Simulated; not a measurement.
Input (HF/6-31G*):

Input for the program:
```yaml
crystal:
  periodic: [false, false, false]
  atoms:
    - {symbol: Na, position_ang: [-0.00000000, -0.00000000, -0.16939466]}
    - {symbol: H, position_ang: [0.00000000, 0.00000000, 1.86334128]}
basis:
  gaussian:
    orbitals: 6-31G*
hamiltonian:
  xc: {name: HF}
total_charge: -1
magnetization: {spin_polarized: true, initial_magnetization: 1}
relax: {f_tol: 0.003, max_steps: 120}
```

Output:

```
WARN dft: RAYON_NUM_THREADS=1 ignored (pool sized by the plan → 1); use --threads N
Functional definition: HF
integrals: 0.00 GiB planned
199 factors; integrals over basis functions are off by at most 2.6e-4 eV
mean field: 0.04 GiB planned
mean field evaluation 1: about -4417.8764 eV, gradient 3.2e0 eV
mean field evaluation 2: about -4417.8808 eV, gradient 3.2e0 eV
mean field evaluation 4: about -4418.4108 eV, gradient 9.1e-1 eV
mean field evaluation 8: about -4418.5096 eV, gradient 1.7e-3 eV
mean field evaluation 16: about -4418.4975 eV, gradient 3.0e-1 eV
mean field evaluation 32: about -4417.3419 eV, gradient 1.0e0 eV
mean field evaluation 64: about -4402.7383 eV, gradient 9.6e0 eV
mean field -4418.50957184 eV, -162.3772317918 hartree, gradient 8.1e-6 eV, S^2 0.753217; 0 other end points of the search recorded, 0 dependent functions left out
the calculation of the forces begins
reference -4418.50957184 eV, -162.3772317918 hartree; 7, 6 occupied and 14, 15 virtual orbitals, 199 factors
relax step   1: F+E_penalty+E_count = -4418.50957184 eV  Δ(F+E_penalty+E_count) = +0.000e0 eV  max|allowed force component| = 1.014e-1 eV/Å  Δτ_max = 0.0000 Å  (97 SCF iters, accepted)
these checks for a lower state are left out or cut short: starts, cluster_reference, orbital_swaps, neighbouring_geometries, increment
integrals: 0.00 GiB planned
199 factors; integrals over basis functions are off by at most 2.7e-4 eV
mean field: 0.04 GiB planned
mean field -4418.51098935 eV, -162.3772838844 hartree, gradient 2.4e-5 eV, S^2 0.753471; 0 other end points of the search recorded, 0 dependent functions left out
the calculation of the forces begins
reference -4418.51098935 eV, -162.3772838844 hartree; 7, 6 occupied and 14, 15 virtual orbitals, 199 factors
relax step   2: F+E_penalty+E_count = -4418.51098935 eV  Δ(F+E_penalty+E_count) = -1.418e-3 eV  max|allowed force component| = 2.745e-2 eV/Å  Δτ_max = 0.0199 Å  (27 SCF iters, accepted)
these checks for a lower state are left out or cut short: starts, cluster_reference, orbital_swaps, neighbouring_geometries, increment
integrals: 0.00 GiB planned
199 factors; integrals over basis functions are off by at most 2.7e-4 eV
mean field: 0.04 GiB planned
mean field -4418.51111184 eV, -162.3772883856 hartree, gradient 2.8e-5 eV, S^2 0.753413; 0 other end points of the search recorded, 0 dependent functions left out
the calculation of the forces begins
reference -4418.51111184 eV, -162.3772883856 hartree; 7, 6 occupied and 14, 15 virtual orbitals, 199 factors
relax step   3: F+E_penalty+E_count = -4418.51111184 eV  Δ(F+E_penalty+E_count) = -1.225e-4 eV  max|allowed force component| = 1.352e-3 eV/Å  Δτ_max = 0.0042 Å  (21 SCF iters, accepted)
integrals: 0.00 GiB planned
199 factors; integrals over basis functions are off by at most 2.7e-4 eV
mean field: 0.04 GiB planned
mean field evaluation 96: about -4418.5111 eV, gradient 9.0e-6 eV
mean field evaluation 128: about -4418.2210 eV, gradient 1.8e0 eV
mean field evaluation 160: about -4418.5041 eV, gradient 1.0e-1 eV
mean field -4418.51111184 eV, -162.3772883856 hartree, gradient 2.8e-5 eV, S^2 0.753413; 1 other end points of the search recorded, 0 dependent functions left out
the calculation of the forces begins
reference -4418.51111184 eV, -162.3772883856 hartree; 7, 6 occupied and 14, 15 virtual orbitals, 199 factors
Total energy: -4418.51111184 eV, -162.3772883856 hartree
Atom 0 at    -0.000000     0.000000    -0.185049 Å, force    -0.000000     0.000000     0.001352 eV/Å
Atom 1 at     0.000000    -0.000000     1.878995 Å, force    -0.000000     0.000000    -0.001352 eV/Å
Dipole moment:    -0.000000    -0.000000     0.059303 e Å
```

The dipole moment of an ion depends on the origin.
